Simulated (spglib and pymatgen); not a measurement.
```xyz
7
Lattice="2.8479 1.6442 4.6982 -2.8479 1.6442 4.6982 0.0000 -3.2885 4.6982" Properties=species:S:1:pos:R:3 pbc="T T T"
Tl     2.8479     1.6442     4.6982
Tl     0.0000     0.0000     7.0473
Rh    -1.4239     2.4663     7.0473
Rh    -1.4239     0.8221     2.3491
Rh     0.0000    -1.6442     2.3491
S      0.0000     0.0000    10.1441
S      0.0000     0.0000     3.9505
```

Task: Find the space group, the conventional cell and the occupied Wyckoff positions.

Result: Trigonal, point group -3m, Pearson symbol hR7; the primitive cell holds 7 atoms. Sites, in one of the equivalent choices of origin:

Space group R-3m, hexagonal axes (No. 166); a = 5.696 Å, b = 5.696 Å, c = 14.095 Å, α = 90.00°, β = 90.00°, γ = 120.00°

```
atom  site  symmetry       x       y       z
----  ----  --------  ------  ------  ------
Tl      3a       -3m  0.0000  0.0000  0.0000
Tl      3b       -3m  0.0000  0.0000  0.5000
Rh      9d      .2/m  0.5000  0.5000  0.5000
S       6c        3m  0.0000  0.0000  0.2803
```

The structure is the DFT-relaxed one (GGA, GGA+U or r2SCAN) of Materials Project entry mp-1077922. Worked out with spglib and pymatgen to 0.01 Å.
